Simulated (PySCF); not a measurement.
Gas-phase reaction: 2 SnH2Cl2 ⇌ SnH2 + 2 HCl + SnCl2

Computed with PySCF and rigid-rotor harmonic-oscillator thermochemistry at 1 bar. † marks an energy on the PBE0/def2-TZVP geometry and frequencies; other levels use their own. MP2 freezes the core. All species are closed-shell singlets. Sn: scalar-relativistic def2 core potential, no spin-orbit coupling. SnH2Cl2, SnH2: computed as isolated molecules; such fragments, hydroxides, amides, oligomers or adducts are transient or little studied in the gas. MP2 isn't extrapolated to the basis-set limit; its ΔH°(298 K) is 228.9 kJ in def2-SVP and 206.8 kJ in def2-TZVPP. The harmonic model lacks anharmonicity and excited electronic states, which grow with temperature; levels with a mode under 35 cm⁻¹ are left out. Soft modes under 120 cm⁻¹ make the harmonic entropy rough for SnH2Cl2, SnCl2.

```
level               ΔE electronic, kJ  ΔH°(298 K), kJ  ΔS°(298 K), J/K  ΔG°(1200 K), kJ
------------------  -----------------  --------------  ---------------  ---------------
BLYP/def2-TZVP†                   130             121              280             -205
HF/def2-TZVP†                     220             211              280             -115
MP2/def2-SVP†                     238             229              280              -98
PBE/def2-SVP                      188             181              278             -143
LDA/def2-TZVP†                    244             235              280              -91
ωB97M-V/def2-TZVP†                222             213              280             -113
```
ΔH° is lowest at BLYP/def2-TZVP† and highest at LDA/def2-TZVP†. No reference value is set beside these.
